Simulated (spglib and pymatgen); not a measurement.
Space group Fm-3m (No. 225); a = b = c = 8.698 Å, α = β = γ = 90.00°

```
atom  site  symmetry       x       y       z
----  ----  --------  ------  ------  ------
Ba      8c      -43m  0.2500  0.2500  0.2500
Nd      4b      m-3m  0.5000  0.5000  0.5000
Ta      4a      m-3m  0.0000  0.0000  0.0000
O      24e      4m.m  0.0000  0.0000  0.2312
```

Q: List all atoms of the conventional cell.

A: 40 atoms, in fractional coordinates:

```tsv
atom	x	y	z
Ba	0.2500	0.2500	0.2500
Ba	0.2500	0.2500	0.7500
Ba	0.2500	0.7500	0.2500
Ba	0.2500	0.7500	0.7500
Ba	0.7500	0.2500	0.2500
Ba	0.7500	0.2500	0.7500
Ba	0.7500	0.7500	0.2500
Ba	0.7500	0.7500	0.7500
Nd	0.0000	0.0000	0.5000
Nd	0.0000	0.5000	0.0000
Nd	0.5000	0.0000	0.0000
Nd	0.5000	0.5000	0.5000
Ta	0.0000	0.0000	0.0000
Ta	0.0000	0.5000	0.5000
Ta	0.5000	0.0000	0.5000
Ta	0.5000	0.5000	0.0000
O	0.0000	0.0000	0.2312
O	0.0000	0.0000	0.7688
O	0.0000	0.2312	0.0000
O	0.0000	0.2688	0.5000
O	0.0000	0.5000	0.2688
O	0.0000	0.5000	0.7312
O	0.0000	0.7312	0.5000
O	0.0000	0.7688	0.0000
O	0.2312	0.0000	0.0000
O	0.2312	0.5000	0.5000
O	0.2688	0.0000	0.5000
O	0.2688	0.5000	0.0000
O	0.5000	0.0000	0.2688
O	0.5000	0.0000	0.7312
O	0.5000	0.2312	0.5000
O	0.5000	0.2688	0.0000
O	0.5000	0.5000	0.2312
O	0.5000	0.5000	0.7688
O	0.5000	0.7312	0.0000
O	0.5000	0.7688	0.5000
O	0.7312	0.0000	0.5000
O	0.7312	0.5000	0.0000
O	0.7688	0.0000	0.0000
O	0.7688	0.5000	0.5000
```

Structure: Materials Project mp-1205596, relaxed with DFT. Analysis: spglib and pymatgen, 0.01 Å.
